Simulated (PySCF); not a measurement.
Gas-phase reaction: SiBr₄ + SiCl = 2 SiBr₂ + Cl

Energies from PySCF, thermal terms from the rigid-rotor harmonic-oscillator model, ideal gas at 1 bar. 'Table' is the NASA 1993 thermochemical table (part measured, part estimated). After a fit of one offset per element over all species, the range-separated, M06-2X, PBE0/def2-QZVP and CCSD(T)/def2-TZVPP enthalpies, where run, lie to one side of the table for SiCl (-55 kJ/mol): a fault of the table's entry, another state or a shared error of the levels is possible; this was not checked at source. † marks an energy on the PBE0/def2-TZVP geometry and frequencies; other levels use their own. Open shells (unrestricted): SiCl (multiplicity 2), Cl (multiplicity 2); the rest are closed-shell singlets. Spin-orbit splitting is ignored; it lowers the true energy and changes the entropy of SiCl, Cl. B3LYP is the form with VWN-RPA correlation. Br: all electrons, no relativistic terms. For this reaction the table lies outside the span of B3LYP, M06-2X, MP2, PBE0, r2SCAN, ωB97M-V, ωB97X-V in their largest bases here; which side is off was not settled. The table's entry may be an old estimate for SiBr₄, SiCl, SiBr₂ (not checked at source).

PBE/def2-SVP gives ΔH°(298 K) = 258.7 kJ.

**Question.** What does B3LYP/def2-TZVP† give, and where does the table lie?

**Answer.** B3LYP/def2-TZVP†: 243.3 kJ. Table: 233.8 kJ.
